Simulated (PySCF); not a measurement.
Gas-phase reaction: 4 PH = 2 PH₂ + P₂

Computed with PySCF and rigid-rotor harmonic-oscillator thermochemistry at 1 bar. † marks an energy on the PBE0/def2-TZVP geometry and frequencies; other levels use their own. CCSD(T) freezes the core. 6-31G* has spherical d functions here. Open shells (unrestricted): PH (multiplicity 3), PH₂ (multiplicity 2); the rest are closed-shell singlets. B3LYP is the form with VWN-RPA correlation. PH₂: computed as isolated molecules; such fragments, hydroxides, amides, oligomers or adducts are transient or little studied in the gas. CCSD(T) isn't extrapolated to the basis-set limit; its ΔH°(298 K) is -446.8 kJ in def2-SVP and -493.5 kJ in def2-TZVPP. The harmonic model lacks anharmonicity and excited electronic states, which grow with temperature; levels with a mode under 35 cm⁻¹ are left out.

ΔH° and ΔS° at 298 K: B3LYP/6-31G* -483 kJ, -141 J/K; B3LYP/def2-TZVP† -509 kJ, -141 J/K; CCSD(T)/def2-SVP† -447 kJ, -141 J/K.

Problem. With the heat capacities included, give log10 K (1 bar) at 600, 1000, 1200, 1600, 2000 K from B3LYP/6-31G*, B3LYP/def2-TZVP†, CCSD(T)/def2-SVP†.

Solution. 
```json
[
 {"T (K)": "600", "B3LYP/6-31G*": "34.5", "B3LYP/def2-TZVP†": "36.8", "CCSD(T)/def2-SVP†": "31.4"},
 {"T (K)": "1000", "B3LYP/6-31G*": "17.6", "B3LYP/def2-TZVP†": "18.9", "CCSD(T)/def2-SVP†": "15.7"},
 {"T (K)": "1200", "B3LYP/6-31G*": "13.3", "B3LYP/def2-TZVP†": "14.5", "CCSD(T)/def2-SVP†": "11.8"},
 {"T (K)": "1600", "B3LYP/6-31G*": "8.0", "B3LYP/def2-TZVP†": "8.9", "CCSD(T)/def2-SVP†": "6.9"},
 {"T (K)": "2000", "B3LYP/6-31G*": "4.9", "B3LYP/def2-TZVP†": "5.6", "CCSD(T)/def2-SVP†": "3.9"}
]
```
